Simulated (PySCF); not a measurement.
Gas-phase reaction: 2 H₃SiSiCl₃ + SiH₄ = 5 SiH₂Cl + Cl

Computed with PySCF (xtb for GFN2) and rigid-rotor harmonic-oscillator thermochemistry at 1 bar. † marks an energy on the PBE0/def2-TZVP geometry and frequencies; other levels use their own. MP2 freezes the core. 6-31G* has spherical d functions here. Open shells (unrestricted): SiH₂Cl (multiplicity 2), Cl (multiplicity 2); the rest are closed-shell singlets. GFN2 has no spin-polarisation term. Spin-orbit splitting is ignored; it lowers the true energy and changes the entropy of Cl. B3LYP is the form with VWN-RPA correlation. H₃SiSiCl₃, SiH₂Cl: computed as isolated molecules; such fragments, hydroxides, amides, oligomers or adducts are transient or little studied in the gas. MP2 isn't extrapolated to the basis-set limit.

```tsv
level	ΔH°(298 K), kJ
B3LYP/def2-TZVP†	?
GFN2-xTB	1003
HF/6-31G*	?
HF/def2-TZVP†	807
M06-2X/def2-TZVP†	?
MP2/def2-TZVPP†	1137
PBE/def2-SVP	?
PBE/def2-TZVP†	1068
PBE0/def2-TZVP	1074
r2SCAN/def2-TZVP†	1068
LDA/def2-TZVP†	1233
```

Problem. Some entries are withheld; supply them.

Solution. 
- B3LYP/def2-TZVP†, ΔH°(298 K), kJ: 1031
- HF/6-31G*, ΔH°(298 K), kJ: 798
- M06-2X/def2-TZVP†, ΔH°(298 K), kJ: 1082
- PBE/def2-SVP, ΔH°(298 K), kJ: 1082
